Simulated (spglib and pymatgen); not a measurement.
**Mn3RhN: one structure**

```cif
data_Mn3NRh
_chemical_formula_sum 'Mn3 Rh1 N1'
_space_group_name_H-M_alt 'Pm-3m'
_space_group_IT_number 221
_space_group_name_Hall '-P 4 2 3'
_cell_length_a 3.90141
_cell_length_b 3.90141
_cell_length_c 3.90141
_cell_angle_alpha 90.000
_cell_angle_beta 90.000
_cell_angle_gamma 90.000
loop_
_atom_site_label
_atom_site_type_symbol
_atom_site_symmetry_multiplicity
_atom_site_Wyckoff_symbol
_atom_site_fract_x
_atom_site_fract_y
_atom_site_fract_z
_atom_site_occupancy
Mn1 Mn 3 c 0.00000 0.50000 0.50000 1
Rh1 Rh 1 a 0.00000 0.00000 0.00000 1
N1 N 1 b 0.50000 0.50000 0.50000 1
```

### Question
Compute the powder pattern for Fe Kα radiation (λ = 1.93735 Å).

### Answer
Simulated powder pattern, Fe Kα, λ = 1.93735 Å (kinematic, ideal powder, no thermal factors, no anomalous dispersion; the 30 strongest lines at most, above 1 %, up to 2θ = 90°):

```json
[
 {"2θ (°)": "28.75", "I/Imax (%)": "6.1", "hkl": "(100)"},
 {"2θ (°)": "41.11", "I/Imax (%)": "17", "hkl": "(110)"},
 {"2θ (°)": "50.94", "I/Imax (%)": "100", "hkl": "(111)"},
 {"2θ (°)": "59.55", "I/Imax (%)": "56", "hkl": "(200)"},
 {"2θ (°)": "67.45", "I/Imax (%)": "3.0", "hkl": "(210)"},
 {"2θ (°)": "74.92", "I/Imax (%)": "5.6", "hkl": "(211)"},
 {"2θ (°)": "89.22", "I/Imax (%)": "37", "hkl": "(220)"}
]
```

Structure: Materials Project mp-582028, relaxed with DFT. (spglib and pymatgen; tolerance 0.01 Å.)
